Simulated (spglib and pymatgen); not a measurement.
```cif
data_Ag3Al9Eu6
_chemical_formula_sum 'Eu6 Al9 Ag3'
_space_group_name_H-M_alt 'R-3m :H'
_space_group_IT_number 166
_space_group_name_Hall '-R 3 2"'
_cell_length_a 5.73561
_cell_length_b 5.73561
_cell_length_c 13.84772
_cell_angle_alpha 90.000
_cell_angle_beta 90.000
_cell_angle_gamma 120.000
loop_
_atom_site_label
_atom_site_type_symbol
_atom_site_symmetry_multiplicity
_atom_site_Wyckoff_symbol
_atom_site_fract_x
_atom_site_fract_y
_atom_site_fract_z
_atom_site_occupancy
Eu1 Eu 6 c 0.00000 0.00000 0.12355 1
Al1 Al 9 e 0.00000 0.50000 0.00000 1
Ag1 Ag 3 b 0.00000 0.00000 0.50000 1
```

Question: List the strongest reflections for Co Kα radiation (λ = 1.79026 Å).

Answer: Simulated powder pattern, Co Kα, λ = 1.79026 Å (kinematic, ideal powder, no thermal factors, no anomalous dispersion; the 30 strongest lines at most, above 1 %, up to 2θ = 90°):

```tsv
2θ (°)	d (Å)	I/Imax (%)	hkl
22.07	4.675	12	(1 0 -1 1)
22.36	4.616	40	(0003)
25.63	4.036	13	(0 1 -1 2)
36.38	2.868	99	(1 1 -2 0)
36.74	2.840	30	(1 0 -1 4)
42.96	2.445	14	(0 2 -2 1)
43.12	2.436	100	(1 1 -2 3)
43.44	2.419	53	(0 1 -1 5)
45.03	2.338	14	(2 0 -2 2)
45.64	2.308	3.6	(0006)
52.66	2.018	3.0	(0 2 -2 4)
57.52	1.860	2.3	(2 1 -3 1)
57.91	1.849	12	(2 0 -2 5)
59.21	1.812	2.6	(1 2 -3 2)
59.72	1.798	1.4	(1 1 -2 6)
65.45	1.656	19	(3 0 -3 0)
65.69	1.650	12	(2 1 -3 4)
66.41	1.635	18	(0 1 -1 8)
70.11	1.558	24	(3 0 -3 3)+(0 3 -3 3)
70.34	1.554	26	(1 2 -3 5)
70.69	1.547	2.9	(0 2 -2 7)
71.15	1.539	1.3	(0009)
77.26	1.434	19	(2 2 -4 0)
78.15	1.420	18	(2 0 -2 8)
81.64	1.369	7.8	(2 2 -4 3)
82.63	1.356	1.3	(1 1 -2 9)
88.74	1.280	5.8	(1 3 -4 4)
89.40	1.273	17	(1 2 -3 8)
```

The structure is the DFT-relaxed one (GGA, GGA+U or r2SCAN) of Materials Project entry mp-1225429. By spglib and pymatgen, symprec 0.01 Å.
